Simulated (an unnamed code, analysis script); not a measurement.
**MnAu4: how near to magnetism**

Is MnAu4 magnetic, nearly magnetic or plainly paramagnetic? E(M) and M(B) tell.

Method: PBE, PAW set soft_2, in the unnamed code.

Most raw output is cut from this account.

## (1) Starting point

The structure is tetragonal, space group I4/m (No. 87). Conventional cell: a = 6.531 Å, b = 6.531 Å, c = 4.002 Å, α = 90.00°, β = 90.00°, γ = 90.00°. Nearest to Mn lie 12 Au at 2.86 to 2.93 Å. Nearest to Au lie 9 Au at 2.85 to 2.98 Å and 3 Mn at 2.86 to 2.93 Å. Farther neighbours are not listed.

The cell comes from the Materials Project, a database of computed structures, and the real compound, where it exists, may take another one.

## (2) The collinear state

A collinear run comes first: it shows whether moments survive, and how large they are.

Input file input.yaml:

```yaml
crystal:
  lattice:
    - [-3.2652766479, 3.2652766479, 2.0010586799]
    - [3.2652766479, -3.2652766479, 2.0010586799]
    - [3.2652766479, 3.2652766479, -2.0010586799]
  atoms:
    - { symbol: Mn, position: [0.0, 0.0, 0.0], spin: 3.5 }
    - { symbol: Au, position: [0.60154496, 0.79538826, 0.39693323] }
    - { symbol: Au, position: [0.79538826, 0.39845504, 0.1938433] }
    - { symbol: Au, position: [0.20461174, 0.60154496, 0.8061567] }
    - { symbol: Au, position: [0.39845504, 0.20461174, 0.60306677] }
magnetization:
  spin_polarized: true
kpoints:
  mp_grid: { grid: [10, 10, 10] }
hamiltonian:
  xc: pbe
scf:
  occupations: { method: fermi_dirac, width: 0.05 }
  max_iter: 120
  convergence: { dr2_threshold: 1.0e-08 }
output:
  write_density: true
  write_potential: true
  elf: true
  volumetric_format: npy
```

Command:

```console
$ dft run input.yaml --threads 1 --pin off --max-ram 2560MiB --backend cpu --events-out ev --progress --plain --runs-dir out
```

The job ended after 2 min (1 thread of Arm Neoverse V1, shared host; peak memory 1 GiB).

Spin moment in the atom's sphere by atom:

```csv
atom,spin moment in the atom's sphere (μB)
Mn1,4.02
Au2,0.03
Au3,0.03
Au4,0.03
Au5,0.03
```

Tables count atoms from 1; parts of the log count from 0.

The run ends ferromagnetic, with a net moment of 4.14 μB a cell. With one Mn atom carrying the moment, parallel order of its images is forced by the cell, not found.

Spin density in the ab plane of the conventional cell at fractional z = 0.000, with atoms of Mn and Au within 0.2 Å of it.

Values in e/Å³, 10 rows by 16 columns, each cell a mean:
```
3.0 1.0 0.1 0.0 0.0 0.0 0.0 0.0 0.0 0.0 0.0 0.0 0.0 0.1 0.5 2.2
0.1 0.1 0.0 0.0 0.0 0.0 0.0 0.0 0.0 0.0 0.0 0.0 0.0 0.0 0.1 0.1
0.0 0.0 0.0 0.0 0.0 0.0 0.0 0.0 0.0 0.0 0.0 0.0 0.0 0.0 0.0 0.0
0.0 0.0 0.0 0.0 0.0 0.0 0.0 0.0 0.0 0.0 0.0 0.0 0.0 0.0 0.0 0.0
0.0 0.0 0.0 0.0 0.0 0.0 0.0 0.0 0.0 0.0 0.0 0.0 0.0 0.0 0.0 0.0
0.0 0.0 0.0 0.0 0.0 0.0 0.0 0.0 0.0 0.0 0.0 0.0 0.0 0.0 0.0 0.0
0.0 0.0 0.0 0.0 0.0 0.0 0.0 0.0 0.0 0.0 0.0 0.0 0.0 0.0 0.0 0.0
0.0 0.0 0.0 0.0 0.0 0.0 0.0 0.0 0.0 0.0 0.0 0.0 0.0 0.0 0.0 0.0
0.3 0.2 0.0 0.0 0.0 0.0 0.0 0.0 0.0 0.0 0.0 0.0 0.0 0.0 0.1 0.3
4.6 1.4 0.2 0.0 0.0 0.0 0.0 0.0 0.0 0.0 0.0 0.0 0.0 0.1 0.7 3.3
```
Columns run along a (6.5 Å), rows up along b (6.5 Å), edges of the conventional cell, whose origin can differ from the input's. Atoms in or near the plane, at fractional coordinates: Mn at (0.00, 0.00), Au at (0.80, 0.40), Au at (0.40, 0.20), Au at (0.60, 0.80), Au at (0.20, 0.60).

Valence density in the ab plane of the conventional cell at fractional z = 0.000, with atoms of Mn and Au within 0.2 Å of it. It is the smooth field of the valence electrons, not physical close to the nuclei.

Ten steps, logarithmic in the rise over the least value, from '_' (0 e/Å³) to '@' (23 e/Å³), each cell a mean:
```
@@##--__________....::::..____..++%%
**==..__________..==++++==::__..::++
....__________..--**%%%%**--..____..
____......____..--##%%%%##==..______
__..--====::....--**####**--..______
..--++####++::....==++++==::________
..==##%%%%**--..__..::::....________
..==##%%%%**--..______......::....__
..--++##**++::________..::==++==::..
__..::----::..________..==##%%##++::
______............____::++%%%%%%**::
________..::------....::++##%%##++::
________..==**##**--....--++**++--..
________::**%%%%##++::....::::::..__
________::**%%%%##++::______________
--::____::==**##**==..__________..--
##++::__..::====--::__________..==##
@@##--______........__________..**@@
```
Columns run along a (6.5 Å), rows up along b (6.5 Å), edges of the conventional cell, whose origin can differ from the input's. Atoms in or near the plane, at fractional coordinates: Mn at (0.00, 0.00), Au at (0.80, 0.40), Au at (0.40, 0.20), Au at (0.60, 0.80), Au at (0.20, 0.60).

ELF in the ab plane of the conventional cell at fractional z = 0.000, with atoms of Mn and Au within 0.2 Å of it. It is the smooth field of the valence electrons, not physical close to the nuclei.

Values, 10 rows by 16 columns, each cell a mean:
```
0.66 0.43 0.15 0.14 0.15 0.14 0.17 0.22 0.31 0.38 0.37 0.31 0.25 0.17 0.30 0.59
0.17 0.18 0.22 0.22 0.18 0.16 0.20 0.34 0.54 0.65 0.62 0.49 0.32 0.23 0.15 0.16
0.21 0.30 0.39 0.42 0.36 0.26 0.22 0.31 0.52 0.62 0.59 0.46 0.28 0.19 0.14 0.15
0.24 0.43 0.59 0.67 0.58 0.42 0.25 0.23 0.29 0.35 0.32 0.26 0.20 0.18 0.15 0.16
0.23 0.39 0.56 0.62 0.54 0.39 0.24 0.18 0.17 0.20 0.23 0.30 0.38 0.38 0.30 0.21
0.19 0.22 0.29 0.31 0.27 0.23 0.22 0.20 0.19 0.22 0.34 0.52 0.65 0.64 0.50 0.30
0.18 0.14 0.15 0.19 0.26 0.36 0.42 0.39 0.27 0.23 0.31 0.49 0.61 0.59 0.47 0.30
0.16 0.14 0.18 0.25 0.42 0.58 0.68 0.61 0.43 0.24 0.21 0.27 0.34 0.35 0.30 0.23
0.24 0.17 0.18 0.28 0.39 0.53 0.61 0.55 0.40 0.23 0.16 0.15 0.18 0.19 0.17 0.22
0.77 0.52 0.18 0.19 0.24 0.28 0.31 0.28 0.22 0.19 0.16 0.16 0.15 0.13 0.36 0.70
```
Columns run along a (6.5 Å), rows up along b (6.5 Å), edges of the conventional cell, whose origin can differ from the input's. Atoms in or near the plane, at fractional coordinates: Mn at (0.00, 0.00), Au at (0.80, 0.40), Au at (0.40, 0.20), Au at (0.60, 0.80), Au at (0.20, 0.60).

## (3) Denser mesh

Levels at the Fermi energy are partly filled, so moments and energy differences can hang on the k-mesh, and the state is solved again on a denser one.

input.yaml, the sections that differ from step 2:

```yaml
crystal:
  lattice:
    - [-3.2652766479, 3.2652766479, 2.0010586799]
    - [3.2652766479, -3.2652766479, 2.0010586799]
    - [3.2652766479, 3.2652766479, -2.0010586799]
  atoms:
    - { symbol: Mn, position: [0.0, 0.0, 0.0], spin: 4.02 }
    - { symbol: Au, position: [0.60154496, 0.79538826, 0.39693323] }
    - { symbol: Au, position: [0.79538826, 0.39845504, 0.1938433] }
    - { symbol: Au, position: [0.20461174, 0.60154496, 0.8061567] }
    - { symbol: Au, position: [0.39845504, 0.20461174, 0.60306677] }
kpoints:
  mp_grid: { grid: [11, 11, 11] }
basis:
  ecutwfc: 420.0
checkpoint:
  read: start
  write: ck
  compress: false
  write_wavefunctions: false
  write_every: 100000
# magnetization, hamiltonian, scf: as in step 2
# output: removed
```

Command:

```console
$ dft run input.yaml --threads 2 --pin off --max-ram 5120MiB --backend cpu --events-out ev --progress --plain --runs-dir out
```

The job ended after 36 s (2 threads; peak memory 1.2 GiB; 69 s of CPU time).

Spin moment in the atom's sphere by atom:

```csv
atom,spin moment in the atom's sphere (μB)
Mn1,4.01
Au2,0.03
Au3,0.03
Au4,0.03
Au5,0.03
```

The run ends ferromagnetic, with a net moment of 4.13 μB a cell, against 4.14 μB on the first mesh.

## (4) The non-magnetic reference

The state without spin is the zero of E(M).

input.yaml, the sections that differ from step 3:

```yaml
crystal:
  lattice:
    - [-3.2652766479, 3.2652766479, 2.0010586799]
    - [3.2652766479, -3.2652766479, 2.0010586799]
    - [3.2652766479, 3.2652766479, -2.0010586799]
  atoms:
    - { symbol: Mn, position: [0.0, 0.0, 0.0] }
    - { symbol: Au, position: [0.60154496, 0.79538826, 0.39693323] }
    - { symbol: Au, position: [0.79538826, 0.39845504, 0.1938433] }
    - { symbol: Au, position: [0.20461174, 0.60154496, 0.8061567] }
    - { symbol: Au, position: [0.39845504, 0.20461174, 0.60306677] }
# kpoints, hamiltonian, scf, basis: as in step 3
# magnetization: removed
# checkpoint: removed
```

Command:

```console
$ dft run input.yaml --threads 1 --pin off --max-ram 2560MiB --backend cpu --events-out ev --progress --plain --runs-dir out
```

Elapsed: 33 s, on 1 thread; peak memory 0.74 GiB.

The free collinear run lies 2148 meV below it.

## (5) Without spin, levels printed

input.yaml, as its differences from that of step 4:

```diff
@@ -21 +21,3 @@
   ecutwfc: 420.0
+output:
+  eigenvalues: true
```

It took 36 s on 1 thread; peak memory 0.76 GiB.

## (6) Total moment fixed at 0.556 μB

Two Fermi levels, one a spin, hold the total moment exactly, which reaches states that a free run would leave.

input.yaml, the sections that differ from step 5:

```yaml
crystal:
  lattice:
    - [-3.2652766479, 3.2652766479, 2.0010586799]
    - [3.2652766479, -3.2652766479, 2.0010586799]
    - [3.2652766479, 3.2652766479, -2.0010586799]
  atoms:
    - { symbol: Mn, position: [0.0, 0.0, 0.0], spin: 0.556 }
    - { symbol: Au, position: [0.60154496, 0.79538826, 0.39693323] }
    - { symbol: Au, position: [0.79538826, 0.39845504, 0.1938433] }
    - { symbol: Au, position: [0.20461174, 0.60154496, 0.8061567] }
    - { symbol: Au, position: [0.39845504, 0.20461174, 0.60306677] }
magnetization:
  spin_polarized: true
  initial_magnetization: 0.556
  spin_locking: { lock_magnetization: hard }
# kpoints, hamiltonian, scf, basis: as in step 5
# output: removed
```

The job ended after 13 min (1 thread; peak memory 2.4 GiB).

The run was cut off at the time left to it in the session, and no result is taken from it.

## (7) Total moment fixed at 1.111 μB

input.yaml, as its differences from that of step 6:

```diff
@@ -6,3 +6,3 @@
   atoms:
-    - { symbol: Mn, position: [0.0, 0.0, 0.0], spin: 0.556 }
+    - { symbol: Mn, position: [0.0, 0.0, 0.0], spin: 1.111 }
     - { symbol: Au, position: [0.60154496, 0.79538826, 0.39693323] }
@@ -13,3 +13,3 @@
   spin_polarized: true
-  initial_magnetization: 0.556
+  initial_magnetization: 1.111
   spin_locking: { lock_magnetization: hard }
```

Run time: 8.4 min. Hardware: 1 thread; peak memory 1.7 GiB.

The energy is -508 meV from the state without spin, and the largest site carries 1.59 μB.

## (8) Total moment fixed at 2.778 μB

input.yaml, as its differences from that of step 7:

```diff
@@ -6,3 +6,3 @@
   atoms:
-    - { symbol: Mn, position: [0.0, 0.0, 0.0], spin: 1.111 }
+    - { symbol: Mn, position: [0.0, 0.0, 0.0], spin: 2.778 }
     - { symbol: Au, position: [0.60154496, 0.79538826, 0.39693323] }
@@ -13,3 +13,3 @@
   spin_polarized: true
-  initial_magnetization: 1.111
+  initial_magnetization: 2.778
   spin_locking: { lock_magnetization: hard }
```

The job ended after 3 min (1 thread; peak memory 1.6 GiB).

The energy is -1596 meV from the state without spin, and the largest site carries 3.45 μB, while atom no. 2 (Au) stands against the total with -0.10 μB.

## (9) Total moment fixed at 5 μB

input.yaml, as its differences from that of step 8:

```diff
@@ -6,3 +6,3 @@
   atoms:
-    - { symbol: Mn, position: [0.0, 0.0, 0.0], spin: 2.778 }
+    - { symbol: Mn, position: [0.0, 0.0, 0.0], spin: 5.0 }
     - { symbol: Au, position: [0.60154496, 0.79538826, 0.39693323] }
@@ -13,3 +13,3 @@
   spin_polarized: true
-  initial_magnetization: 2.778
+  initial_magnetization: 5.0
   spin_locking: { lock_magnetization: hard }
```

Wall time 2 min (1 thread); peak memory 1.2 GiB.

The energy is -1940 meV from the state without spin, and the largest site carries 4.23 μB.

The other 5 runs of this kind were made alike; their results stand in the table below.

## (10) No field, tight threshold

A field gives a second route to the same curve. A thousand tesla shift each spin by 58 meV, and the threshold is tightened so that small induced moments are resolved.

input.yaml, as its differences from that of step 9:

```diff
@@ -6,3 +6,3 @@
   atoms:
-    - { symbol: Mn, position: [0.0, 0.0, 0.0], spin: 5.0 }
+    - { symbol: Mn, position: [0.0, 0.0, 0.0], spin: 4.01 }
     - { symbol: Au, position: [0.60154496, 0.79538826, 0.39693323] }
@@ -13,4 +13,2 @@
   spin_polarized: true
-  initial_magnetization: 5.0
-  spin_locking: { lock_magnetization: hard }
 kpoints:
@@ -22,3 +20,3 @@
   max_iter: 120
-  convergence: { dr2_threshold: 1.0e-08 }
+  convergence: { dr2_threshold: 1.0e-10 }
 basis:
```

Wall time 2.4 min (1 thread); peak memory 1.2 GiB.

The net moment is 4.13 μB a cell.

## (11) Field of 1500 T

input.yaml, as its differences from that of step 10:

```diff
@@ -13,2 +13,3 @@
   spin_polarized: true
+  magnetic_field: 1500.0
 kpoints:
```

Elapsed: 2.1 min, on 1 thread; peak memory 1.2 GiB.

The net moment is 4.29 μB a cell.

2 more runs differ from these in the same keys alone and are tabled below.

## (12) The curves

Table of energy less the state without spin by total moment:

```csv
total moment (μB/cell),energy less the state without spin (meV/cell)
0.00,0
1.11,-508
1.67,-775
2.22,-1150
2.78,-1596
3.33,-1956
3.89,-2131
4.44,-2121
5.00,-1940
```

The field that holds a moment is half the difference of the two Fermi levels over μB.

Table of field that holds the moment by total moment:

```csv
total moment (μB/cell),field that holds the moment (T)
1.11,-7945
1.67,-8779
2.22,-14069
2.78,-13116
3.33,-8619
3.89,-2506
4.44,3025
5.00,8173
```

Site moments:

```csv
total (μB),Mn no. 1 (μB),Au no. 2 (μB),Au no. 3 (μB),Au no. 4 (μB),Au no. 5 (μB)
1.111,1.585,-0.0739,-0.0739,-0.0739,-0.0739
1.667,2.174,-0.0801,-0.0801,-0.0801,-0.0801
2.222,2.993,-0.1197,-0.1197,-0.1197,-0.1197
2.778,3.446,-0.1007,-0.1007,-0.1007,-0.1007
3.333,3.737,-0.057,-0.057,-0.057,-0.057
3.889,3.939,-3.00e-4,-3.00e-4,-3.00e-4,-3.00e-4
4.444,4.1,0.0598,0.0598,0.0598,0.0598
5,4.233,0.1237,0.1237,0.1237,0.1237
```

Total moment against field:

```csv
field (T),total moment (μB/cell)
0,4.13
300,4.16
600,4.19
1500,4.29
```

The curve is far from quadratic already at the first moment, so no Stoner or Landau analysis is made.

## (13) Outcome

```
state of the free run                              : ferromagnetic
net moment of the free run                         : 4.13 μB
energy of the free run from the state without spin : -2148 meV a cell
lowest of the fixed moments tried                  : M = 3.889 μB, -2131 meV
dM/dB between 0 and 300 T                          : 0.0997 μB a cell per 1000 T
```

**Reading.** At this level the system is magnetic: the free run keeps 4.01 μB on the largest site. No other order was typed. The free run, at 4.13 μB, lies 2148 meV under the state without spin and so below every fixed moment tried: the minimum falls between two of them. Among the fixed moments, E(M) falls 2131 meV below the state without spin and is lowest near 3.889 μB on this grid. The field acts on spins alone. The 13 fixed-moment and field runs took 49 min of wall time, added up. Energies are free energies at a smearing of 0.05 eV, and with partly filled levels differences shift, at times strongly, as the smearing goes to zero.

[Logs and program files are shortened in this print: banners, set-up blocks, solver, clock and traceback lines can be left out without a mark of their own.]

[Logs are printed without paths, hosts, clocks, repeated set-up lines and the standing remarks that a program may print on its own settings, such as how far it seeks lower states.]

[Hosts, paths, dates, database ids (printed as entryN), source tags and the programs' standing remarks are cut or masked in the printed files.]
